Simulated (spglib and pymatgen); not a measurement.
Space group P6/mmm (No. 191); a = b = 5.1011 Å, c = 8.1201 Å, α = β = 90.00°, γ = 120.00°

```tsv
atom	site	symmetry	x	y	z
Sc	1b	6/mmm	0.0000	0.0000	0.5000
Mn	6i	2mm	0.5000	0.5000	0.2496
Ge	2e	6mm	0.0000	0.0000	0.1616
Ge	2d	-6m2	0.3333	0.6667	0.5000
Ge	2c	-6m2	0.3333	0.6667	0.0000
```

Q: List the spots of the zero-order Laue zone for the beam along [211].

A: one of each Friedel pair, out to 0.78 1/Å (kinematic intensities, thin crystal, no double diffraction; above 0.5 % of the strongest):

| hkl | g (1/Å) | d (Å) | I (%) |
|---|---|---|---|
| 1 -2 0 | 0.392 | 2.551 | 65 |
| 2 -2 -2 | 0.515 | 1.940 | 89 |
| 0 2 -2 | 0.515 | 1.940 | 89 |
| 2 -1 -3 | 0.539 | 1.856 | 12 |
| 1 1 -3 | 0.539 | 1.856 | 12 |
| 2 0 -4 | 0.669 | 1.495 | 9.5 |
| 3 -3 -3 | 0.773 | 1.294 | 5.3 |
| 0 3 -3 | 0.773 | 1.294 | 5.3 |
| 3 -2 -4 | 0.775 | 1.290 | 12 |
| 1 2 -4 | 0.775 | 1.290 | 12 |
| 2 -4 0 | 0.784 | 1.275 | 100 |

Structure: Materials Project mp-19936, relaxed with DFT. Worked out with spglib and pymatgen to 0.01 Å.
